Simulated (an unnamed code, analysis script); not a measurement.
## CuF2: which texture of moments is lowest: cost of one run

unnamed code; unnamed-code DFT on spinors from a typed pattern of moment directions; PBEsol+U, PAW set soft_1; PAW set soft_1. The cell holds 12 atoms.

File input.yaml:

```yaml
crystal:
  lattice:
    - [2.7868682953, 0.0, -4.5589330534]
    - [-3.32, -4.54, 0.0]
    - [-3.32, 4.54, 0.0]
  atoms:
    - { symbol: Cu, position: [0.0, 0.5, 0.5], spin: 0.78, spin_axis: [0.0, 0.0, 1.0] }
    - { symbol: Cu, position: [0.0, 0.0, 0.0], spin: 0.78, spin_axis: [0.0, 0.0, 1.0] }
    - { symbol: Cu, position: [0.5, 0.25, 0.75], spin: 0.78, spin_axis: [0.0, 0.0, 1.0] }
[... 3 atom lines left out ...]
    - { symbol: F, position: [0.8, 0.728, 0.528] }
    - { symbol: F, position: [0.8, 0.228, 0.028] }
    - { symbol: F, position: [0.3, 0.778, 0.478] }
    - { symbol: F, position: [0.3, 0.278, 0.978] }
    - { symbol: F, position: [0.2, 0.272, 0.472] }
    - { symbol: F, position: [0.2, 0.772, 0.972] }
kpoints:
  mp_grid: { grid: [5, 5, 5] }
hamiltonian:
  xc: pbesol
  hubbard:
    projectors: ortho-atomic
    sites: [{ species: Cu, l: d, u_eff: 6.0 }]
  pseudopotentials: { kind: paw, paw: { folder: soft_1 }, xc_functional: pbe }
scf:
  occupations: { method: fermi_dirac, width: 0.05 }
  max_iter: 120
  convergence: { dr2_threshold: 1.0e-08 }
  lower_state_search: "off"
basis:
  ecutwfc: 420.0
magnetization:
  noncollinear: true
```

The run is started by

```sh
dft run input.yaml --threads 2 --pin off --max-ram 5632MiB --backend cpu --events-out ev --progress --plain --runs-dir out
```

For reference, a run of the same kind (12 atoms, 125 k-points, 160 bands, 2,681 plane waves and two-component spinors; 64 SCF cycles) took 34 min and 4.1 GiB on the same hardware.

**Question.** How long does this run take on 2 threads of Arm Neoverse V2, shared host, and how much memory does it need?

A cutoff of 420 eV is a sphere of radius 10.5 Å⁻¹, so a cell of 137 Å³ holds about V·G³/6π² = 2,686 plane waves. Symmetry cuts the 5×5×5 mesh from 125 to 39 points. The run has 39 k-points, 160 bands, 2,681 plane waves and two-component spinors. Taking the work of a cycle as k-points × spins × bands × plane waves, that is 0.31 times the reference, or 11 min at the reference's 64 cycles. The run needed 21 SCF cycles, which makes it about 3.5 min. One copy of the wavefunctions takes 0.5 GiB at 16 bytes a coefficient, against 1.6 GiB in the reference; grids, projectors and work arrays come on top. Measured: about 2.7 min, with a peak of 1.7 GiB. The run was quicker than this simple count says.

[Logs and program files are shortened in this print: banners, set-up blocks, solver, clock and traceback lines can be left out without a mark of their own.]

[Logs are printed without paths, hosts, clocks, repeated set-up lines and the standing remarks that a program may print on its own settings, such as how far it seeks lower states.]

[Hosts, paths, dates, database ids (printed as entryN), source tags and the programs' standing remarks are cut or masked in the printed files.]
